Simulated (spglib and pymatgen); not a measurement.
Simulated powder pattern, Cu Kα, λ = 1.54184 Å (kinematic, ideal powder, no thermal factors, no anomalous dispersion; the 14 strongest lines at most, above 1 %, up to 2θ = 90°):

```csv
2θ (°),I/Imax (%)
18.12,61
23.08,30
24.10,44
26.82,65
28.08,100
32.16,27
33.12,18
33.74,26
34.41,15
42.36,25
43.12,17
44.16,14
48.15,21
48.72,20
```

To which candidate does the pattern belong?
A. H4IN, Imm2 (No. 44), a = 5.2831 Å, b = 7.2476 Å, c = 5.0393 Å, α = β = γ = 90.00°
B. Li3H3N2, Pm (No. 6), a = 3.7295 Å, b = 3.4605 Å, c = 5.1435 Å, α = γ = 90.00°, β = 91.83°
C. H4I3N, Pnma (No. 62), a = 10.8184 Å, b = 6.6473 Å, c = 9.7374 Å, α = β = γ = 90.00°
D. Ti20H2N17, C2/m (No. 12), a = 15.5921 Å, b = 2.9922 Å, c = 16.8893 Å, α = γ = 90.00°, β = 105.77°

C, H4I3N, Pnma (No. 62), a = 10.8184 Å, b = 6.6473 Å, c = 9.7374 Å, α = β = γ = 90.00°

Other candidates: Ti20H2N17, DFT-relaxed, Materials Project mp-675452; H4IN, DFT-relaxed, Materials Project mp-34381; Li3H3N2, DFT-relaxed, Materials Project mp-977164.

Structure: Materials Project mp-28281, relaxed with DFT. (spglib and pymatgen; tolerance 0.01 Å.)
